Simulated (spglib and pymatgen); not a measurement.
Space group R-3m, hexagonal axes (No. 166); a = 4.398 Å, b = 4.398 Å, c = 43.115 Å, α = 90.00°, β = 90.00°, γ = 120.00°

```csv
atom,site,symmetry,x,y,z
Sr,6c,3m,0.0000,0.0000,0.1243
Sr,6c,3m,0.0000,0.0000,0.3729
Se,6c,3m,0.0000,0.0000,0.2514
Se,3b,-3m,0.0000,0.0000,0.5000
S,3a,-3m,0.0000,0.0000,0.0000
```

What layers does a cut along (001) meet, and what is the surface unit cell?

Surface mesh 4.398 Å × 4.398 Å, angle 120.0°, area 16.75 Å². The stacking repeats (up to a lateral shift) every 14.372 Å. Layers (atoms within 0.1 Å grouped), per mesh:

| layer | height (Å) | atoms | gap to next (Å) |
|---|---|---|---|
| 1 | 0.00 | Se | 1.83 |
| 2 | 1.83 | Sr | 1.71 |
| 3 | 3.53 | S | 1.71 |
| 4 | 5.24 | Sr | 1.83 |
| 5 | 7.06 | Se | 1.83 |
| 6 | 8.89 | Sr | 1.83 |
| 7 | 10.72 | Se | 1.83 |
| 8 | 12.54 | Sr | 1.83 |

The structure is the DFT-relaxed one (GGA, GGA+U or r2SCAN) of Materials Project entry mp-1218389. Analysis: spglib and pymatgen, 0.01 Å.
